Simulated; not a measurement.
Trial structure: AlH3(NMe3), ligands placed rigidly round Al1: trigonal monopyramidal.

```xyz
17

Al     0.9207     1.5976    -0.0885
H      0.9207     1.5976     1.4855
H      2.4972     1.5976    -0.0885
H      0.1336     2.9608    -0.0885
C     -0.1422    -0.6570    -1.4577
N     -0.1022    -0.1741    -0.0885
C     -1.4447     0.0669     0.4106
C      0.6049    -1.1107     0.7665
H     -0.6446    -1.6277    -1.5344
H      0.8785    -0.7446    -1.8294
H     -0.6645     0.0735    -2.0742
H     -1.3816     0.4346     1.4341
H     -2.0582    -0.8402     0.3855
H     -1.9124     0.8406    -0.1981
H      0.0908    -2.0759     0.8298
H      1.6098    -1.2592     0.3722
H      0.6942    -0.6795     1.7638
```
Charge 0, spin multiplicity 1.

Q: Does this structure survive relaxation with B3LYP (VWN5)/def2-TZVP, restricted, and what comes out?

A: After 10 energy evaluations the energy has fallen by 1.35 eV and the intended bonds are there, in a shape that is four-coordinate with largest angles of 117° and 117°. The end point (C3v): minimum.

Final geometry:
```xyz
17

Al     0.9620     1.6778     0.1958
H      0.8572     1.8775     1.7796
H      2.3888     1.2525    -0.3899
H      0.0561     2.6287    -0.7177
C     -0.0886    -0.5000    -1.4443
N     -0.0684    -0.1192    -0.0139
C     -1.4526     0.0575     0.4803
C      0.6196    -1.1649     0.7765
H     -0.6259    -1.4439    -1.5848
H      0.9338    -0.6092    -1.8022
H     -0.5794     0.2842    -2.0185
H     -1.4257     0.3553     1.5272
H     -2.0195    -0.8743     0.3817
H     -1.9426     0.8414    -0.0949
H      0.0985    -2.1238     0.6842
H      1.6418    -1.2730     0.4177
H      0.6449    -0.8664     1.8233
```

Bonds are judged by distance (1.2 times the sum of covalent radii, 1.32 for bridging hydrogen, 1.5 where pieces are held stiffly; atoms across a flat four-ring of two O, N, S or halogen bridges, and doubly bridged s-block atoms, are not joined).

The first relaxation and Hessian took roughly 17 core-minutes.
